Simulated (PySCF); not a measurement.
Gas-phase reaction: 2 Al + 4 NH3 ⇌ 2 AlH3.NH3 + N2

Computed with PySCF (xtb for GFN2) and rigid-rotor harmonic-oscillator thermochemistry at 1 bar. † marks an energy on the PBE0/def2-TZVP geometry and frequencies; other levels use their own. 6-31G* has spherical d functions here. Open shells (unrestricted): Al (multiplicity 2, electronic degeneracy 6); the rest are closed-shell singlets. GFN2 has no spin-polarisation term. Spin-orbit splitting is ignored; it lowers the true energy and changes the entropy of Al. B3LYP is the form with VWN-RPA correlation. Adducts (AlH3.NH3) have no counterpoise correction, and HF, PBE, BLYP, B3LYP and PBE0 lack dispersion. AlH3.NH3: computed as isolated molecules; such fragments, hydroxides, amides, oligomers or adducts are transient or little studied in the gas. The harmonic model lacks anharmonicity and excited electronic states, which grow with temperature; levels with a mode under 35 cm⁻¹ are left out.

ΔH° and ΔS° at 298 K: B3LYP/6-31G* -584 kJ, -367 J/K; GFN2-xTB -1030 kJ, -346 J/K; HF/def2-TZVP† -505 kJ, -368 J/K; M06-2X/def2-TZVP† -553 kJ, -368 J/K; PBE/def2-SVP -591 kJ, -367 J/K.

Problem. With the heat capacities included, give log10 K (1 bar) at 600, 1000, 1200, 1400, 1800 K from B3LYP/6-31G*, GFN2-xTB, HF/def2-TZVP†, M06-2X/def2-TZVP†, PBE/def2-SVP.

Solution. 
```
T (K)  B3LYP/6-31G*  GFN2-xTB  HF/def2-TZVP†  M06-2X/def2-TZVP†  PBE/def2-SVP
-----  ------------  --------  -------------  -----------------  ------------
600            31.8      71.9           24.9               29.1          32.5
1000           12.0      36.7            7.8               10.4          12.4
1200            7.2      28.1            3.7                5.8           7.5
1400            3.8      22.0            0.8                2.6           4.1
1800           -0.6      14.0           -2.9               -1.5          -0.3
```
